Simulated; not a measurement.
**(AlSb)2(CuI)1 [001] superlattice, started as zinc blende: from the cell to its phonons**

Aim: the vibrations of (AlSb)2(CuI)1 [001] superlattice, started as zinc blende, their spectra, and whether the structure is stable.

Program: an electronic-structure code. Level of theory: DFT LDA, scalar-relativistic, plane waves, PAW. Results are calculated unless marked as measured.

The structure was built from a prototype and need not be the compound's stable phase.

**1. The starting structure**

It takes space group Imm2 (No. 44, orthorhombic). The conventional cell has a = 4.320 Å, b = 4.320 Å, c = 18.330 Å, α = 90.00°, β = 90.00°, γ = 90.00°. Al has 2 Sb at 2.65 Å and 2 I at 2.65 Å nearest. Nearest to Al lie 4 Sb at 2.65 Å. Nearest to Cu lie 2 I at 2.65 Å and 2 Sb at 2.65 Å. I has 2 Cu at 2.65 Å and 2 Al at 2.65 Å nearest. Nearest to Sb lie 4 Al at 2.65 Å. Sb has 2 Al at 2.65 Å and 2 Cu at 2.65 Å nearest. Farther neighbours and most contacts between anions are not listed.

**2. Rough relaxation**

The start is far from rest, so a relaxation with loose tolerances brings it close first.

Contents of input.yaml:

```yaml
crystal:
  lattice:
    - [3.055, 3.055, 0.0]
    - [-3.055, 3.055, 0.0]
    - [3.055, 0.0, 9.165]
  atoms:
    - { symbol: Al, position: [0.0, 0.0, 0.0] }
    - { symbol: Al, position: [0.333333, 0.666667, 0.333333] }
    - { symbol: Cu, position: [0.666667, 0.333333, 0.666667] }
    - { symbol: I, position: [0.083333, 0.416667, 0.833333] }
    - { symbol: Sb, position: [0.416667, 0.083333, 0.166667] }
    - { symbol: Sb, position: [0.75, 0.75, 0.5] }
kpoints:
  mp_grid: { grid: [6, 6, 6] }
hamiltonian:
  xc: lda
scf:
  occupations: { method: gaussian, width: 0.1 }
output:
  forces: true
  stress: true
  eigenvalues: true
relax:
  adjacent_minimum: "off"
  f_tol: 0.05
  max_steps: 80
  cell: { stress_tol: 0.5 }
```

Command:

```sh
$ dft run input.yaml --threads 8 --pin off --max-ram 14336MiB --backend cpu --events-out ev --progress --plain --runs-dir out
```

Numbers of over 12 decimals in the logs are rounded to 6 here.

Output:

```text
[...]
- [3.040279, 3.040279, 0]
    - [-3.085901, 3.085901, 0]
    - [3.063090, -0.022811, 8.908483]
  atoms:
    - { symbol: Al, position: [-0.00341108, 0.00341108, 0.00682215] }
    - { symbol: Al, position: [0.326516, 0.673484, 0.346967] }
    - { symbol: Cu, position: [0.678574, 0.321426, 0.642852] }
    - { symbol: I, position: [0.089942, 0.410058, 0.820116] }
    - { symbol: Sb, position: [0.414948, 0.085052, 0.170103] }
    - { symbol: Sb, position: [0.743430, 0.756570, 0.513139] }
[key lines of the parts left out:]
SCF converged after 5 iterations
Free energy (F): -27608.835694 eV
Fermi energy:    7.572715 eV
P = ⅓ Tr σ = 0.0423 GPa (0.423 kbar)
```

Wall time 48 s (8 threads of Arm Neoverse N1, shared host); peak memory 0.84 GiB.

Relaxation path:

```
step  energy less that of the first step (eV)  largest force component (eV/Å)  pressure (GPa)  volume (Å³)
   1                                   0.0000                          0.8881           -1.27       171.07
   2                                  -0.2386                          0.2733            0.52       165.66
   3                                  -0.2574                          0.0724            0.28       166.33
   4                                  -0.2603                          0.0452            0.04       167.16
  5*                                  -0.2595                          0.0453            0.04       167.16
```

Relaxation steps marked * repeat the geometry before them on a plane-wave basis chosen anew for their cell, so energy and pressure can jump there.

The run keeps the 4 symmetry operations that it works with, so distortions that break them were not tested.

```
conventional cell, symmetrised  before   after  change
                         a (Å)   4.320   4.300  -0.5 %
                         b (Å)   4.320   4.364  +1.0 %
                         c (Å)  18.330  17.817  -2.8 %
              volume (Å³/atom)   28.51   27.86  -2.3 %
```

The atoms that moved most (Å, as changes of fractional coordinates times the final cell):

```
atom     dx     dy      dz  length
 Cu3  0.000  0.000  -0.212   0.212
 Al2  0.000  0.000   0.121   0.121
  I4  0.000  0.000  -0.118   0.118
 Sb6  0.000  0.000   0.117   0.117
 Al1  0.000  0.000   0.061   0.061
 Sb5  0.000  0.000   0.031   0.031
```

Final coordinates:

```xyz
6
Lattice="3.0403 3.0403 0.0000 -3.0859 3.0859 0.0000 3.0631 -0.0228 8.9085" Properties=species:S:1:pos:R:3 pbc="T T T"
Al    0.0000    0.0000    0.0608
Al   -0.0228    3.0631    3.0910
Cu    3.0403    3.0403    5.7268
I     1.5201    1.5201    7.3060
Sb    1.5201    1.5201    1.5154
Sb    1.4973    4.5832    4.5713
```

This step gave:

```yaml
pressure: 0.04234 GPa
volume_per_atom: 27.86 Å³
gap_on_the_k_mesh: 0 eV
```

In this step the volume went from 28.51 to 27.86 Å³/atom.

**3. Relaxation**

Harmonic phonons are second derivatives at a point where the forces vanish, and they are wanted at zero stress, so atoms and cell are relaxed first.

Contents of input.yaml:

```yaml
crystal:
  lattice:
    - [3.0402788502, 3.0402788502, 0.0]
    - [-3.0859013039, 3.0859013039, 0.0]
    - [3.0630900771, -0.0228112268, 8.9084827601]
  atoms:
    - { symbol: Al, position: [-0.0034110756, 0.0034110756, 0.0068221513] }
    - { symbol: Al, position: [0.3265163526, 0.6734836474, 0.3469672948] }
    - { symbol: Cu, position: [0.6785738697, 0.3214261303, 0.6428522606] }
    - { symbol: I, position: [0.0899419907, 0.4100580093, 0.8201160187] }
    - { symbol: Sb, position: [0.4149484982, 0.0850515018, 0.1701030037] }
    - { symbol: Sb, position: [0.7434303645, 0.7565696355, 0.5131392709] }
kpoints:
  mp_grid: { grid: [8, 8, 8] }
hamiltonian:
  xc: lda
scf:
  occupations: { method: gaussian, width: 0.1 }
output:
  forces: true
  stress: true
  eigenvalues: true
relax:
  adjacent_minimum: "off"
  f_tol: 0.005
  max_steps: 80
  cell: { stress_tol: 0.05 }
```

Output:

```text
[...]
Crystal: 6 atoms, lattice volume = 167.159 Å³
Basis set: ecut = 420 eV, 3273 PW (Γ)
Bands: 44, of which v1, the nominal top of the filled ones, is band 36 counted from 1 (35 counted from 0)
Symmetry: 4 space group operations
[...]
k-points: 95 of 512 (time reversal used)
[...]
- [-3.096716, 3.096716, -2.6910865183250213e-19]
    - [3.069077, -0.027639, 8.885934]
  atoms:
    - { symbol: Al, position: [-0.00374416, 0.00374416, 0.00748832] }
    - { symbol: Al, position: [0.326250, 0.673750, 0.347500] }
    - { symbol: Cu, position: [0.679818, 0.320182, 0.640364] }
    - { symbol: I, position: [0.089984, 0.410016, 0.820031] }
    - { symbol: Sb, position: [0.414632, 0.085368, 0.170736] }
    - { symbol: Sb, position: [0.743060, 0.756940, 0.513881] }
[key lines of the parts left out:]
SCF converged after 5 iterations
Free energy (F): -27608.840108 eV
Fermi energy:    7.531815 eV
P = ⅓ Tr σ = 0.0029 GPa (0.029 kbar)
```

The job ended after 1.7 min (8 threads; peak memory 1.1 GiB).

The steps of the relaxation:

```
step  energy less that of the first step (eV)  largest force component (eV/Å)  pressure (GPa)  volume (Å³)
   1                                   0.0000                          0.0609            0.01       167.16
   2                                  -0.0006                          0.0376           -0.02       167.42
   3                                  -0.0010                          0.0086           -0.02       167.42
   4                                  -0.0010                          0.0075            0.00       167.42
   5                                  -0.0010                          0.0008            0.00       167.38
  6*                                  -0.0011                          0.0008            0.00       167.38
```

Relaxation steps marked * repeat the geometry before them on a plane-wave basis chosen anew for their cell, so energy and pressure can jump there.

The run keeps the 4 symmetry operations that it works with, so distortions that break them were not tested.

```
conventional cell, symmetrised  before   after  change
                         a (Å)   4.300   4.301  +0.0 %
                         b (Å)   4.364   4.379  +0.4 %
                         c (Å)  17.817  17.772  -0.3 %
              volume (Å³/atom)   27.86   27.90  +0.1 %
```

The atoms that moved most (Å, as changes of fractional coordinates times the final cell):

```
atom     dx     dy      dz  length
 Cu3  0.000  0.000  -0.022   0.022
 Sb6  0.000  0.000   0.007   0.007
 Al1  0.000  0.000   0.006   0.006
 Sb5  0.000  0.000   0.006   0.006
```

Final coordinates:

```xyz
6
Lattice="3.0414 3.0414 0.0000 -3.0967 3.0967 0.0000 3.0691 -0.0276 8.8859" Properties=species:S:1:pos:R:3 pbc="T T T"
Al    0.0000    0.0000    0.0665
Al   -0.0276    3.0691    3.0879
Cu    3.0414    3.0414    5.6902
I     1.5207    1.5207    7.2867
Sb    1.5207    1.5207    1.5171
Sb    1.4931    4.5898    4.5663
```

Numbers from this step:

| Quantity | Value |
| --- | --- |
| pressure | 0.002946 GPa |
| volume per atom | 27.90 Å³ |

In this step the volume went from 27.86 to 27.90 Å³/atom.

**4. Tight relaxation**

Phonons need a cell at rest on their own settings, so the relaxation is repeated with tight tolerances on forces and stress, using the mesh and the filling of the phonon run that follows.

Contents of input.yaml:

```yaml
crystal:
  lattice:
    - [3.0414380493, 3.0414380493, 0.0]
    - [-3.0967160785, 3.0967160785, 0.0]
    - [3.0690770639, -0.0276390146, 8.8859339733]
  atoms:
    - { symbol: Al, position: [-0.003744158, 0.003744158, 0.007488316] }
    - { symbol: Al, position: [0.3262500677, 0.6737499323, 0.3474998647] }
    - { symbol: Cu, position: [0.6798177762, 0.3201822238, 0.6403644475] }
    - { symbol: I, position: [0.0899844103, 0.4100155897, 0.8200311793] }
    - { symbol: Sb, position: [0.4146322073, 0.0853677927, 0.1707355853] }
    - { symbol: Sb, position: [0.7430596964, 0.7569403036, 0.5138806072] }
kpoints:
  mp_grid: { grid: [8, 8, 8] }
hamiltonian:
  xc: lda
scf:
  occupations: { method: methfessel_paxton, width: 0.2 }
output:
  forces: true
  stress: true
  eigenvalues: true
relax:
  adjacent_minimum: "off"
  f_tol: 0.001
  max_steps: 60
  cell: { stress_tol: 0.01 }
```

Output:

```text
[...]
Crystal: 6 atoms, lattice volume = 167.384 Å³
Basis set: ecut = 420 eV, 3269 PW (Γ)
Bands: 44, of which v1, the nominal top of the filled ones, is band 36 counted from 1 (35 counted from 0)
Symmetry: 4 space group operations
[...]
k-points: 95 of 512 (time reversal used)
[...]
- [3.041568, 3.041568, 0]
    - [-3.096822, 3.096822, 0]
    - [3.069195, -0.027627, 8.884854]
  atoms:
    - { symbol: Al, position: [-0.00374721, 0.00374721, 0.00749443] }
    - { symbol: Al, position: [0.326242, 0.673758, 0.347516] }
    - { symbol: Cu, position: [0.679825, 0.320175, 0.640349] }
    - { symbol: I, position: [0.089986, 0.410014, 0.820029] }
    - { symbol: Sb, position: [0.414637, 0.085363, 0.170726] }
    - { symbol: Sb, position: [0.743057, 0.756943, 0.513886] }
[key lines of the parts left out:]
SCF converged after 6 iterations
Free energy (F): -27608.838281 eV
Fermi energy:    7.534409 eV
P = ⅓ Tr σ = 0.0003 GPa (0.003 kbar)
```

Wall time 73 s (8 threads); peak memory 1 GiB.

Little changed from the start: no atom moved by 0.005 Å and no cell edge by 0.1 %.

This step gave:

| Quantity | Value |
| --- | --- |
| pressure | 3.08e-4 GPa |

The largest force component left is 0.18 meV/Å and the pressure is 0.000 GPa, within the tolerances set. The cell now holds 27.90 Å³/atom.

**5. Linear response at the zone centre**

The zone centre is the only wavevector solved here; it holds the modes that light can see, as far as symmetry allows. No field response is asked, since the mesh shows no gap.

Contents of input.yaml:

```yaml
crystal:
  lattice:
    - [3.0415675548, 3.0415675548, 0.0]
    - [-3.0968224501, 3.0968224501, 0.0]
    - [3.0691950024, -0.0276274476, 8.8848543321]
  atoms:
    - { symbol: Al, position: [-0.0037472143, 0.0037472143, 0.0074944287] }
    - { symbol: Al, position: [0.3262419899, 0.6737580101, 0.3475160202] }
    - { symbol: Cu, position: [0.6798254091, 0.3201745909, 0.6403491818] }
    - { symbol: I, position: [0.0899856599, 0.4100143401, 0.8200286803] }
    - { symbol: Sb, position: [0.4146371763, 0.0853628237, 0.1707256475] }
    - { symbol: Sb, position: [0.7430569792, 0.7569430208, 0.5138860416] }
kpoints:
  mp_grid: { grid: [8, 8, 8] }
hamiltonian:
  xc: lda
scf:
  occupations: { method: methfessel_paxton, width: 0.2 }
output:
  eigenvalues: true
phonons:
  method: dfpt
```

Output:

```text
Warning: crystal.symmetry: narrowed to the stabiliser of the run's FFT grids — unitary ops 4 → 1. A phonons.method: dfpt run fills in the rows of the dynamical matrix that it does not solve by its symmetry operations, which is exact only for operations that map its FFT grids onto themselves: filled in by any other, the frequencies could depend on the order in which like atoms are typed, or, by more than the grids' own error, on where the crystal sits among the grids' points. Excluded: 3 operations. The run can therefore solve more perturbations, solve them on more k-points, or both, and cost more. [rest of the remark cut]
[...]
Crystal: 6 atoms, lattice volume = 167.376 Å³
Basis set: ecut = 420 eV, 3277 PW (Γ), exchange–correlation on 60×60×128 points (8 copies of the dense FFT grid, shifted against one another)
Bands: 44, of which v1, the nominal top of the filled ones, is band 36 counted from 1 (35 counted from 0)
Symmetry: 4 space group operations
k-points: 260 of 512 (irreducible under 1 space group operation, time reversal used)
[...]
SCF iter   1: F=—  HF=-27608.860949 eV  |F-HF|=—  |Δ(HF+E_count)|=         —  Δρ=7.38e-3  dr2=1.01e-1  ethr=1.77e-3  ⟨swp⟩=7.9  Hψ=49503  notcnv=0
[...]
SCF iter  12: F=-27608.838284 eV  HF=-27608.838284 eV  |F-HF|=3.64e-12  |Δ(HF+E_count)|=  3.64e-12  S|Δr|=    0.00e0  Δρ=3.18e-8  dr2=1.74e-12  ethr=1.00e-12  ⟨swp⟩=13.6  Hψ=67070  notcnv=0
SCF 1 converged in 12 iterations: F = -27608.838284 eV  dr2 = 1.74e-12
[...]
DFPT response loops at Γ: preconditioner auto → Kerker (q_TF=auto, 2.370 Å⁻¹) (partly filled bands, converged f_vac=0.033); β = 1.00, the filter's whole step (`scf.mixing.beta` (0.50) is not read by the response loops under this deck's `scf.mixing.preconditioner`; to damp them name `kerker` or `kerker_dos`, under which they read `scf.mixing.beta`, and type it under 1.00, their step now; both keys bind the ground state too); Broyden in place of MSR1
SCF converged after 12 iterations
[...]
Free energy (F): -27608.838284 eV
[...]
Internal energy: -27608.834301 eV  (E = F + TS)
E sigma→0 (E₀):  -27608.837288 eV
Entropy (-TS):   -0.003983 eV (-0.664 meV/atom)
Fermi energy:    7.534409 eV
Step filling:    the computed levels leave a gap of 0.0000 eV = 0.0 smearing widths at the electron count; against every level under it full and every level over it empty, smearing changes F+E_penalty+E_count by -2.997 meV and its σ→0 estimate by -2.001 meV
[...]
--- Band table (eV; the first three rows and the last of 260) ---
  k-point 0: bands = [... 32 lower, 5.3310, 6.9052, 6.9759, 7.3133, 7.6012, 8.2670, 8.5637, 9.5608, ... 4 higher]
  k-point 1: bands = [... 32 lower, 5.3525, 6.7036, 6.8527, 7.4910, 7.5365, 8.2476, 8.6642, 9.5354, ... 4 higher]
  k-point 2: bands = [... 32 lower, 5.4966, 6.3111, 6.7170, 7.3901, 7.6417, 8.2405, 8.8378, 9.5694, ... 4 higher]
  k-point 259: bands = [... 32 lower, 5.0540, 5.2367, 5.3348, 5.5304, 8.1264, 8.2898, 9.3831, 9.6907, ... 4 higher]
--- Phonons (Γ-DFPT): 18 representative perturbations + reference, on 260 of 512 k-points (Σ response iterations 62) ---
  ASR residual: 4.890e-5 → 0.000e0 eV/Å²; symmetrization residual: 1.651e-5 eV/Å²
  The last average, over the group as it would stand without the narrowing to the FFT grids, took up to 1.573e-5 eV/Å² of the zone centre's force constants
  ASR residual per site (eV/Å²): 2.18e-5 5.55e-6 2.26e-5 1.88e-5 4.89e-5 3.00e-5
  Γ frequencies (cm⁻¹): 0.00 0.00 0.00 39.58 41.78 52.31 55.97 88.80 98.50 111.67 147.09 175.20 242.60 262.64 292.55 316.64 321.99 333.78
  non-analytic LO–TO correction: not included (Born effective charges unavailable; polar crystals: no LO–TO splitting at Γ)
```

Run time: 15 min. Hardware: 8 threads; peak memory 6 GiB; 1.9 h of CPU time.

In the SCF lines HF is the Harris–Foulkes energy and dr2 the Hartree energy of the density residual, in eV; the loop may stop once dr2 is under the threshold and the program's other checks hold. Hψ counts applications of the Hamiltonian.

This step gave:

```yaml
sum_rule_residual_before_enforcement: 4.89e-5 eV/Å²
point_group: mm2
highest_optical_mode_at_the_zone_centre_no_lo_to_term: 333.8 cm⁻¹
lowest_optical_zone_centre_mode: 39.58 cm⁻¹
```

Patterns of degenerate modes are one choice out of their space. The modes at Γ (shares of kinetic energy by element, %):

```
mode  frequency (cm⁻¹)  symmetry  Al %  Cu %  I %  Sb %
   1               0.0  acoustic    11    13   26    50
   2               0.0  acoustic    11    13   26    50
   3               0.0  acoustic    11    13   26    50
   4              39.6        B2     7    21    5    66
   5              41.8        B1     8    32   26    34
   6              52.3        B2    18     2   52    29
   7              56.0        B1    18     5    0    77
   8              88.8        B1     0    49   48     2
   9              98.5        A1     3    26   44    27
  10             111.7        A1     4    20   27    49
  11             147.1        A1     2    41    1    56
  12             175.2        B2    83     0   17     0
  13             242.6        B2     0    64    0    36
  14             262.6        B2    80     0    0    20
  15             292.6        A1    85     0    1    14
  16             316.6        B1    82     0    0    18
  17             322.0        A1    95     0    1     5
  18             333.8        B1    81     0    0    19
```

Displacements in mode 4 (39.6 cm⁻¹), the largest set to 1:
```
Al1 -0.45  0.45  0.00
Al2 -0.79  0.79  0.00
Cu3  1.00 -1.00  0.00
I4  -0.35  0.35  0.00
Sb5 -0.83  0.83  0.00
Sb6  0.95 -0.95  0.00
```

Displacements in mode 9 (98.5 cm⁻¹), the largest set to 1:
```
Al1  0.00  0.00  0.43
Al2  0.00  0.00 -0.34
Cu3  0.00  0.00 -1.00
I4   0.00  0.00  0.92
Sb5  0.00  0.00  0.23
Sb6  0.00  0.00 -0.69
```

Before it was imposed, the acoustic sum rule was missed by 4.9e-5 eV/Å². Small misses are needed for a sound result but don't prove that mesh and cutoff are converged. The lowest optical mode is real, 39.6 cm⁻¹.

**6. Isotope substitution, element Cu, natural mass 63.546 amu**

An isotope changes the mass and not the force constants, so no new electronic calculation is needed; the shifts show which modes move this element.

The same force constants with the mass of Cu changed from 63.546 to 64.928 u (phonopy, no LO-TO term). Both lists are sorted by frequency; levels can cross, so a row need not hold one and the same mode. Modes under 3 cm⁻¹ are left out. Isotope shifts, by row:

```
    q  rank  natural mass (cm⁻¹)  changed mass (cm⁻¹)
0 0 0     4                39.58                39.49
0 0 0     5                41.78                41.63
0 0 0     6                52.31                52.31
0 0 0     7                55.97                55.94
0 0 0     8                 88.8                88.33
0 0 0     9                 98.5                98.21
0 0 0    10                111.7                111.4
0 0 0    11                147.1                146.4
0 0 0    12                175.2                175.2
0 0 0    13                242.6                240.9
0 0 0    14                262.6                262.6
0 0 0    15                292.6                292.6
0 0 0    16                316.6                316.6
0 0 0    17                  322                  322
0 0 0    18                333.8                333.8
```

A mode of this element alone would shift by -1.07 %. The highest zone-centre frequency without the field goes from 333.8 to 333.8 cm⁻¹ (+0.0 %). The product of the frequency ratios over all optical modes at Γ is 0.972; the product rule, (m/m′)^(3k/2) (M′/M)^(3/2) with k = 1 such atoms and M the mass of the cell, gives 0.972.

**7. Another isotope, element Sb, natural mass 121.76 amu**

The same for Sb, from 121.76 to 122.90 u.

A mode of this element alone would shift by -0.47 %. The highest zone-centre frequency without the field goes from 333.8 to 333.5 cm⁻¹ (-0.1 %). The product of the frequency ratios over all optical modes at Γ is 0.979; the product rule, (m/m′)^(3k/2) (M′/M)^(3/2) with k = 2 such atoms and M the mass of the cell, gives 0.979.

**8. Results**

```
space group after relaxation (within 0.01 Å)            : Imm2
volume per atom                                         : 27.9 Å³
electronic character                                    : no gap on this mesh
highest optical mode at the zone centre (no LO-TO term) : 334 cm⁻¹
lowest optical zone-centre mode                         : 39.6 cm⁻¹
imaginary modes at Γ (the only wavevector solved)       : none
```

**Reading.** The structure is stable against zone-centre distortions, since no mode there is imaginary; other wavevectors were not solved, so zone-boundary instabilities are untested. The optical modes at Γ span 40 to 334 cm⁻¹. No dispersion was computed. The highest mode in this list at Γ, 333.8 cm⁻¹, is mostly motion of Al (81 % of the kinetic energy). With no gap, or one that is small against the smearing, the frequencies hang on the k mesh and the smearing, most of all near Kohn anomalies. A semilocal functional can close a gap that the real compound would have, so the metallic treatment may be an artefact of the level. Spin-orbit coupling is left out, which can matter for the heavy elements here. The starting cell was built on a prototype and not taken from a measurement, so the phase need not exist. These are harmonic frequencies at zero temperature: anharmonic shifts, linewidths and thermal expansion are left out.

[Logs are printed without paths, hosts, clocks, repeated set-up lines and the standing remarks that a program may print on its own settings, such as how far it seeks lower states.]

[Hosts, paths, dates, database ids (printed as entryN), source tags and the programs' standing remarks are cut or masked in the printed files.]
